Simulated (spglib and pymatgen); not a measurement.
## Ca₄As₂O: one structure

```yaml
crystal:
  lattice:
    - [-2.27305, 2.27305, 7.70322]
    - [2.27305, -2.27305, 7.70322]
    - [2.27305, 2.27305, -7.70322]
  atoms:
    - { symbol: Ca, position: [0.67140, 0.67140, 0.00000] }
    - { symbol: Ca, position: [0.32860, 0.32860, 0.00000] }
    - { symbol: Ca, position: [0.00000, 0.50000, 0.50000] }
    - { symbol: Ca, position: [0.50000, 0.00000, 0.50000] }
    - { symbol: As, position: [0.86314, 0.86314, 0.00000] }
    - { symbol: As, position: [0.13686, 0.13686, 0.00000] }
    - { symbol: O, position: [0.50000, 0.50000, 0.00000] }
```

Compute the reciprocal basis b1, b2, b3 (a_i·b_j = 2π δ_ij).

rows in 1/Å:
```
0.0000  1.3821  0.4078
1.3821  0.0000  0.4078
1.3821  1.3821  0.0000
```

Zone volume 1.558 Å⁻³.

How many irreducible k-points remain of a Γ-centred 14×14×14 mesh, with time reversal?

244 of 2744.

Coordinates from mp-8789 of the Materials Project (computed, not measured). Analysis: spglib and pymatgen, 0.01 Å.
